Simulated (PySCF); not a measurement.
Gas-phase reaction: ZrO₂ + 2 Br₂ ⇌ ZrBr₄ + 2 O

Computed with PySCF (xtb for GFN2) and rigid-rotor harmonic-oscillator thermochemistry at 1 bar. S°(298 K) at PBE0/def2-TZVP differs from the NASA 1993 table for ZrO₂ (-6 J/mol/K); whether the harmonic model or the table's entry is off was not settled. † marks an energy on the PBE0/def2-TZVP geometry and frequencies; other levels use their own. MP2 and CCSD(T) freeze the core. Open shells (unrestricted): O (multiplicity 3, electronic degeneracy 9); the rest are closed-shell singlets. GFN2 has no spin-polarisation term. Spin-orbit splitting is ignored; it lowers the true energy and changes the entropy of O. B3LYP is the form with VWN-RPA correlation. Zr: scalar-relativistic def2 core potential, no spin-orbit coupling. Br: all electrons, no relativistic terms. MP2 isn't extrapolated to the basis-set limit; its ΔH°(298 K) is 10.3 kJ in def2-SVP and 83.8 kJ in def2-TZVPP. CCSD(T) isn't extrapolated to the basis-set limit. The harmonic model lacks anharmonicity and excited electronic states, which grow with temperature; levels with a mode under 35 cm⁻¹ are left out. Soft modes under 120 cm⁻¹ make the harmonic entropy rough for ZrBr₄. Warning, large T1 diagnostic: ZrO₂ (CCSD(T)/def2-SVP†).

```json
[
 {"level": "B3LYP/def2-TZVP†", "ΔE electronic, kJ": "78", "ΔH°(298 K), kJ": "77", "ΔS°(298 K), J/K": "-20", "ΔG°(1400 K), kJ": "80"},
 {"level": "BLYP/def2-TZVP†", "ΔE electronic, kJ": "175", "ΔH°(298 K), kJ": "174", "ΔS°(298 K), J/K": "-20", "ΔG°(1400 K), kJ": "178"},
 {"level": "CCSD(T)/def2-SVP†", "ΔE electronic, kJ": "-63", "ΔH°(298 K), kJ": "-64", "ΔS°(298 K), J/K": "-20", "ΔG°(1400 K), kJ": "-61"},
 {"level": "GFN2-xTB", "ΔE electronic, kJ": "480", "ΔH°(298 K), kJ": "481", "ΔS°(298 K), J/K": "-13", "ΔG°(1400 K), kJ": "477"},
 {"level": "MP2/def2-SVP†", "ΔE electronic, kJ": "11", "ΔH°(298 K), kJ": "10", "ΔS°(298 K), J/K": "-20", "ΔG°(1400 K), kJ": "14"},
 {"level": "PBE/def2-SVP", "ΔE electronic, kJ": "171", "ΔH°(298 K), kJ": "171", "ΔS°(298 K), J/K": "-20", "ΔG°(1400 K), kJ": "175"},
 {"level": "PBE0/def2-SVP†", "ΔE electronic, kJ": "24", "ΔH°(298 K), kJ": "23", "ΔS°(298 K), J/K": "-20", "ΔG°(1400 K), kJ": "26"},
 {"level": "r2SCAN/def2-TZVP†", "ΔE electronic, kJ": "51", "ΔH°(298 K), kJ": "50", "ΔS°(298 K), J/K": "-20", "ΔG°(1400 K), kJ": "53"},
 {"level": "ωB97M-V/def2-TZVP†", "ΔE electronic, kJ": "46", "ΔH°(298 K), kJ": "45", "ΔS°(298 K), J/K": "-20", "ΔG°(1400 K), kJ": "48"}
]
```
ΔH° is lowest at CCSD(T)/def2-SVP† and highest at GFN2-xTB. No reference value is set beside these.
